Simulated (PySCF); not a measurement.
Bonds broken one at a time in the series SiF3-X. All species are isolated molecules in the gas phase. One relaxed conformer stands for each flexible species; it need not be the lowest. Strings in code marks are SMILES.

These are PBE-D3(BJ)/def2-TZVP // r2SCAN-D4/def2-TZVP run with PySCF values and carry that method's errors. 

```tsv
species	dipole moment (D)	highest occupied spin orbital (eV)
whole molecule (`F[SiH](F)F`)	___	–
radical fragment (`F[SiH]F`)	___	-5.67
radical fragment (`F[Si](F)F`)	1.02	-6.47
radical fragment (`F[Si](F)Br`)	0.87	-6.15
radical fragment (`[OH]`)	___	-7.16
radical fragment (`O[Si](F)F` (H–O–Si–F torsion 178°))	–	-5.74
radical fragment (`N[Si](F)F`)	–	-5.10
whole molecule (`F[Si](F)(F)[SiH3]`)	1.93	–
radical fragment (`[Si](S)(F)F` (F–Si–S–H torsion 62°))	–	-5.66
radical fragment (`[BH2]`)	___	-4.93
radical fragment (`B[Si](F)F`)	–	-5.47
whole molecule (`[Si](F)(F)(F)[GeH3]`)	1.86	–
```

### Question
Some entries are withheld; supply them.

### Answer

- whole molecule (`F[SiH](F)F`), dipole moment (D): 1.21
- radical fragment (`F[SiH]F`), dipole moment (D): 1.24
- radical fragment (`[OH]`), dipole moment (D): 1.73
- radical fragment (`[BH2]`), dipole moment (D): 0.51
